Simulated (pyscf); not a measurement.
Single points on ωB97X-D3(BJ)/def2-SVP structures (PySCF, gas phase).

Q: What is the homolytic dissociation enthalpy (298 K, ωB97M-D3(BJ)/def2-TZVP) of the N–Si bond of `[CH3][N]([CH3])[SiH2][NH2]`, to H₃C–N•–CH₃ + H₂N–SiH₂•?

A: N–Si to H₃C–N•–CH₃ + H₂N–SiH₂•: 4.09 eV. The 7 functionals that were run give +3.67 (PBE) to +4.14 eV (M06-2X). H₃C–N•–CH₃ lies 0.44 eV over its isomer H₃C–CH•–NH₂, and others may lie lower still (electronic energy, ωB97M-D3(BJ)). Other isomers of H₂N–SiH₂• were not searched in full and may lie lower.
